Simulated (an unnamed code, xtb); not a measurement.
One start, two levels: [Al(Me)F2]+, start shape: pyramidal, angles summing to 284°.

```xyz
7

Al    -0.4741     1.0758     0.5463
C      0.6219    -0.4726     0.0114
H      0.8479    -0.4477    -1.0547
H      0.1030    -1.4054     0.2287
H      1.5771    -0.4797     0.5362
F     -1.8578     0.1973     0.7332
F     -0.8180     1.5323    -1.0010
```
Charge +1, spin multiplicity 2.

With GFN2-xTB (xtb 6.7.1) the first stationary point (very flat minimum (lowest mode 8i cm⁻¹; its symmetry is not resolved)) lies 1.93 eV below the start; the intended bonds are there, in a shape that is trigonal planar; point group Cs.

Task: What does PBE0/def2-TZVP, unrestricted as run in the unnamed code give from the same start?

Result: The same connectivity: the first stationary point (very flat minimum (lowest mode 4 cm⁻¹; its symmetry is not resolved)) lies 2.29 eV below the start; the intended bonds are there, in a shape that is planar with angles of 106°, 106° and 147°; point group C1.
Distances (Å): Al1–C2 2.217, Al1–F6 1.603, Al1–F7 1.603, C2–H3 1.091, C2–H4 1.090, C2–H5 1.095; angles (°): C2–Al1–F6 106.3, C2–Al1–F7 106.2, F6–Al1–F7 147.5, Al1–C2–H3 97.8, Al1–C2–H4 98.5, Al1–C2–H5 92.8, H3–C2–H4 119.8, H3–C2–H5 118.0, H4–C2–H5 118.4. GFN2-xTB: This xTB method has no spin polarisation; the multiplicity only sets the occupations.
PBE0: <S²> = 0.75. Bonds are judged by distance (1.2 times the sum of covalent radii, 1.32 for bridging hydrogen, 1.5 where pieces are held stiffly; atoms across a flat four-ring of two O, N, S or halogen bridges, and doubly bridged s-block atoms, are not joined).
